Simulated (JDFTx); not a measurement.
An input for JDFTx (a modified build) (Ni(100), CANDLE, water, 1 M KF; bohr, hartree) and the course of its log:

```
lattice \
  4.6436280312 0.0000000000 0.0000000000 \
  0.0000000000 4.6436280312 0.0000000000 \
  0.0000000000 0.0000000000 43.4637008664
coords-type Lattice
ion Ni 0.0000000000 0.0000000000 -0.1510934780 0
ion Ni 0.5000000000 0.5000000000 -0.0755467390 0
ion Ni 0.0000000000 0.0000000000 0.0000000000 0
ion Ni 0.5000000000 0.5000000000 0.0755467390 0
ion Ni 0.0000000000 0.0000000000 0.1510934780 0
ion-species pseudo/ni_pbe_v1.4.upf
elec-cutoff 20 100
elec-ex-corr gga-PBE
coulomb-interaction Slab 001
coulomb-truncation-embed 0 0 0
kpoint-folding 10 10 1
elec-smearing Fermi 0.004
elec-n-bands 61
spintype z-spin
elec-initial-magnetization 3.5 no
initial-magnetic-moments Ni 0.7 0.7 0.7 0.7 0.7
elec-initial-charge +0.0603
electronic-scf nIterations 100 energyDiffThreshold 1e-08 mixFraction 0.3
fluid LinearPCM
pcm-variant CANDLE
fluid-solvent H2O
fluid-cation K+ 1
fluid-anion F- 1
fluid-minimize nIterations 400 knormThreshold 1e-11
wavefunction read f0.wfns
elec-initial-eigenvals f0.eigenvals
fluid-initial-state f0.fluidState
dump-name f0_q0.$VAR
dump End State Ecomponents EigStats BandEigs Forces ElecDensity IonicPositions Fillings Kpoints Dtot FluidDebug BoundCharge FluidDensity
```

```
[one cycle in 5 is shown, and the last three; fluid-solver lines are left out]
	FillingsUpdate:  mu: -0.093096104  nElectrons: 90.060300  magneticMoment: [ Abs: 3.89352  Tot: +3.42028 ]
SCF: Cycle:  0   F: -854.365919640456127   dF: +1.774e+00   |Residual|: 5.685e-01   |deigs|: 2.589e-03
	FillingsUpdate:  mu: -0.139149816  nElectrons: 90.060300  magneticMoment: [ Abs: 3.76329  Tot: +3.39201 ]
SCF: Cycle:  5   F: -856.133816417601338   dF: -5.173e-02   |Residual|: 7.727e-02   |deigs|: 3.087e-03
	FillingsUpdate:  mu: -0.156328040  nElectrons: 90.060300  magneticMoment: [ Abs: 3.93542  Tot: +3.41783 ]
SCF: Cycle: 10   F: -856.141684655155586   dF: -6.470e-05   |Residual|: 6.337e-03   |deigs|: 2.127e-03
	FillingsUpdate:  mu: -0.160277212  nElectrons: 90.060300  magneticMoment: [ Abs: 3.92029  Tot: +3.43156 ]
SCF: Cycle: 15   F: -856.141761008637900   dF: +2.640e-06   |Residual|: 1.348e-03   |deigs|: 2.662e-04
	FillingsUpdate:  mu: -0.159866343  nElectrons: 90.060300  magneticMoment: [ Abs: 3.91690  Tot: +3.43455 ]
SCF: Cycle: 20   F: -856.141776548571215   dF: +1.559e-06   |Residual|: 7.669e-04   |deigs|: 4.012e-04
	FillingsUpdate:  mu: -0.159190641  nElectrons: 90.060300  magneticMoment: [ Abs: 3.91438  Tot: +3.43160 ]
SCF: Cycle: 25   F: -856.141780033834834   dF: -5.390e-07   |Residual|: 2.565e-04   |deigs|: 3.454e-04
	FillingsUpdate:  mu: -0.159125062  nElectrons: 90.060300  magneticMoment: [ Abs: 3.91502  Tot: +3.43135 ]
SCF: Cycle: 30   F: -856.141780116423888   dF: -2.497e-07   |Residual|: 1.693e-04   |deigs|: 5.293e-05
	FillingsUpdate:  mu: -0.159139146  nElectrons: 90.060300  magneticMoment: [ Abs: 3.91505  Tot: +3.43135 ]
SCF: Cycle: 35   F: -856.141780153974082   dF: -3.357e-08   |Residual|: 1.151e-04   |deigs|: 1.829e-05
	FillingsUpdate:  mu: -0.159140470  nElectrons: 90.060300  magneticMoment: [ Abs: 3.91505  Tot: +3.43135 ]
SCF: Cycle: 40   F: -856.141780131574933   dF: -3.609e-07   |Residual|: 1.374e-04   |deigs|: 3.251e-05
	FillingsUpdate:  mu: -0.159144039  nElectrons: 90.060300  magneticMoment: [ Abs: 3.91506  Tot: +3.43135 ]
SCF: Cycle: 45   F: -856.141780015164613   dF: +2.868e-08   |Residual|: 2.305e-04   |deigs|: 2.376e-05
	FillingsUpdate:  mu: -0.159137201  nElectrons: 90.060300  magneticMoment: [ Abs: 3.91505  Tot: +3.43135 ]
SCF: Cycle: 50   F: -856.141780197953835   dF: -2.492e-07   |Residual|: 5.547e-05   |deigs|: 6.537e-05
	FillingsUpdate:  mu: -0.159137659  nElectrons: 90.060300  magneticMoment: [ Abs: 3.91505  Tot: +3.43135 ]
SCF: Cycle: 55   F: -856.141780178040790   dF: -1.260e-07   |Residual|: 9.346e-05   |deigs|: 3.607e-05
	FillingsUpdate:  mu: -0.159161209  nElectrons: 90.060300  magneticMoment: [ Abs: 3.91504  Tot: +3.43136 ]
SCF: Cycle: 60   F: -856.141779751717877   dF: +4.520e-07   |Residual|: 3.329e-04   |deigs|: 4.440e-05
	FillingsUpdate:  mu: -0.159131428  nElectrons: 90.060300  magneticMoment: [ Abs: 3.91504  Tot: +3.43137 ]
SCF: Cycle: 65   F: -856.141780185832431   dF: -3.025e-08   |Residual|: 7.720e-05   |deigs|: 1.293e-05
	FillingsUpdate:  mu: -0.159125164  nElectrons: 90.060300  magneticMoment: [ Abs: 3.91504  Tot: +3.43137 ]
SCF: Cycle: 70   F: -856.141780121668489   dF: +8.399e-08   |Residual|: 1.254e-04   |deigs|: 1.481e-05
	FillingsUpdate:  mu: -0.159142699  nElectrons: 90.060300  magneticMoment: [ Abs: 3.91504  Tot: +3.43137 ]
SCF: Cycle: 75   F: -856.141780154003982   dF: +5.453e-08   |Residual|: 1.242e-04   |deigs|: 1.078e-05
	FillingsUpdate:  mu: -0.159142786  nElectrons: 90.060300  magneticMoment: [ Abs: 3.91504  Tot: +3.43137 ]
SCF: Cycle: 80   F: -856.141780181156605   dF: +2.565e-08   |Residual|: 8.595e-05   |deigs|: 1.586e-05
	FillingsUpdate:  mu: -0.159134589  nElectrons: 90.060300  magneticMoment: [ Abs: 3.91504  Tot: +3.43138 ]
SCF: Cycle: 85   F: -856.141780207066745   dF: -4.134e-08   |Residual|: 1.506e-05   |deigs|: 1.844e-05
	FillingsUpdate:  mu: -0.159120475  nElectrons: 90.060300  magneticMoment: [ Abs: 3.91504  Tot: +3.43138 ]
SCF: Cycle: 90   F: -856.141780163902126   dF: +2.414e-08   |Residual|: 9.724e-05   |deigs|: 2.155e-05
	FillingsUpdate:  mu: -0.159126909  nElectrons: 90.060300  magneticMoment: [ Abs: 3.91504  Tot: +3.43138 ]
SCF: Cycle: 95   F: -856.141780153906325   dF: +5.450e-08   |Residual|: 1.023e-04   |deigs|: 1.450e-05
	FillingsUpdate:  mu: -0.159141890  nElectrons: 90.060300  magneticMoment: [ Abs: 3.91504  Tot: +3.43138 ]
SCF: Cycle: 97   F: -856.141780179003717   dF: +2.956e-08   |Residual|: 8.969e-05   |deigs|: 5.889e-06
	FillingsUpdate:  mu: -0.159117768  nElectrons: 90.060300  magneticMoment: [ Abs: 3.91504  Tot: +3.43138 ]
SCF: Cycle: 98   F: -856.141780162309260   dF: +1.669e-08   |Residual|: 9.713e-05   |deigs|: 2.388e-05
	FillingsUpdate:  mu: -0.159136492  nElectrons: 90.060300  magneticMoment: [ Abs: 3.91504  Tot: +3.43138 ]
SCF: Cycle: 99   F: -856.141780207797865   dF: -4.549e-08   |Residual|: 3.116e-05   |deigs|: 1.808e-05
SCF: None of the convergence criteria satisfied after 100 iterations.
IonicMinimize: Iter:   0  F: -856.141780207797865  |grad|_K:  0.000e+00
IonicMinimize: Converged (|grad|_K<1.000000e-04).
```

This run gave no converged result. The loop ran out of cycles short of its threshold. It has stalled and not diverged: the last ten energies span 5e-08 Ha, so the total is near its end, but levels, forces and charges aren't shown converged.
